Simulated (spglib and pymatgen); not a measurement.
## RbPrP3HO10 structure problem

An unreduced description of a crystal follows.

```
RbPrP3HO10
1.0
   -5.81268     3.61219    -7.35316
    1.49810     3.03073     6.35531
    7.54529     0.54011    -5.00735
H O P Pr Rb
2 20 6 2 2
Direct
  0.97103   0.34684   0.39938
  0.16183   0.86984   0.25498
  0.90563   0.58954   0.64838
  0.12813   0.94624   0.57298
  0.22723   0.62714   0.00598
  0.39443   0.35354   0.14358
  0.49893   0.17464   0.94378
  0.20563   0.70374   0.65278
  0.69393   0.78354   0.77178
  0.00473   0.27044   0.08138
  0.95383   0.22364   0.78648
  0.17903   0.99304   0.86788
  0.93953   0.18654   0.32658
  0.63393   0.04204   0.71058
  0.73843   0.86314   0.51078
  0.92723   0.51294   0.00158
  0.31433   0.40004   0.57978
  0.81853   0.81664   0.07458
  0.44763   0.18084   0.55508
  0.43893   0.43314   0.88258
  0.68523   0.03584   0.09928
  0.19333   0.03014   0.32778
  0.10413   0.79374   0.68378
  0.02873   0.42294   0.97058
  0.28793   0.15874   0.51658
  0.74573   0.96004   0.68188
  0.84493   0.05794   0.13778
  0.38713   0.25664   0.97248
  0.43223   0.75054   0.84188
  0.70063   0.46614   0.81248
  0.40003   0.70644   0.36238
  0.73283   0.51024   0.29198
```

Problem. Reduce this cell to its standard setting and name the space group.

Solution. Triclinic, point group -1, Pearson symbol aP32; the primitive cell holds 32 atoms. Sites, in one of the equivalent choices of origin:

Space group P-1 (No. 2); a = 7.1986 Å, b = 7.9837 Å, c = 9.0718 Å, α = 70.67°, β = 73.19°, γ = 82.67°

```csv
atom,site,symmetry,x,y,z
Rb,2i,1,0.7355,0.6664,0.0352
Pr,2i,1,0.2764,0.3658,0.4853
H,2i,1,0.6661,0.0954,0.0722
P,2i,1,0.1724,0.6793,0.6453
P,2i,1,0.1711,0.7785,0.1894
P,2i,1,0.6477,0.0377,0.6434
O,2i,1,0.2051,0.8731,0.0006
O,2i,1,0.0477,0.6275,0.5554
O,2i,1,0.4562,0.1392,0.6744
O,2i,1,0.6338,0.4325,0.3834
O,2i,1,0.3580,0.1608,0.3212
O,2i,1,0.7721,0.1126,0.4593
O,2i,1,0.2238,0.9383,0.2458
O,2i,1,0.9172,0.3280,0.1836
O,2i,1,0.0438,0.2479,0.7474
O,2i,1,0.3087,0.6188,0.2279
```

Coordinates from mp-601292 of the Materials Project (computed, not measured). Analysis: spglib and pymatgen, 0.01 Å.
